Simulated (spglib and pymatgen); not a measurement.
Mn(BW)2: tetragonal, a = 5.8114 Å, b = 5.8114 Å, c = 3.1560 Å, α = 90.00°, β = 90.00°, γ = 90.00°.

Compute d for (-2 1 3) and (1 -1 3) and their interplanar angle.

d(-2 1 3) = 0.975 Å, d(1 -1 3) = 1.019 Å, angle between normals 35.9°; both lie in the zone [691].

Compute d for (1 -1 2) and (-1 2 -1) and their interplanar angle.

d(1 -1 2) = 1.473 Å, d(-1 2 -1) = 2.006 Å, angle between normals 148.9°; both lie in the zone [-3 -1 1].

Give the spacings of the planes (100) and (-1 1 3) and the angle between them.

d(100) = 5.811 Å, d(-1 1 3) = 1.019 Å, angle between normals 100.1°; both lie in the zone [0 -3 1].

The structure is the DFT-relaxed one (GGA, GGA+U or r2SCAN) of Materials Project entry mp-19789. Analysis: spglib and pymatgen, 0.01 Å.
